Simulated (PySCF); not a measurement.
Here is a job for PySCF.
```python
from pyscf import gto, scf, dft

mol = gto.Mole()
mol.atom = '''
    C    -2.149890   -0.246804    0.195783
    C    -0.738770   -0.318398   -0.111165
    O    -0.379054   -1.406051   -0.552069
    C     0.064105    0.812393    0.275276
    C     1.411236    0.759299    0.031052
    O     2.598357    0.855368   -0.016540
    H    -2.645246   -1.083726    0.239797
    H    -2.595528    0.291129    0.867126
    H    -2.710275    0.287645   -0.797471
    H     0.590363   -1.591949   -0.543988
    H    -0.386829    1.673741    0.603239
'''
mol.basis = '6-31g'
mol.charge = 0
mol.spin = 1
mol.verbose = 4
mol.build()

mf = dft.UKS(mol)
mf.xc = 'b3lyp'
mf.kernel()
g = mf.nuc_grad_method()
grad = g.kernel()
```

Problem. What does this run give for the number of basis functions, <S^2>, HOMO energy, Mulliken (on the basis functions themselves) charges in atom order?

Solution. 
The number of basis functions is 64 and the <S^2> is 0.755. The HOMO energy is -3.08 eV and the Mulliken (on the basis functions themselves) charges in atom order comes out as C1 -0.47, C2 0.33, O3 -0.51, C4 -0.12, C5 0.08, O6 -0.35, H7 0.18, H8 0.19, H9 0.14, H10 0.39, H11 0.13.

These values belong to the state on which the SCF converged, which isn't shown to be the lowest.
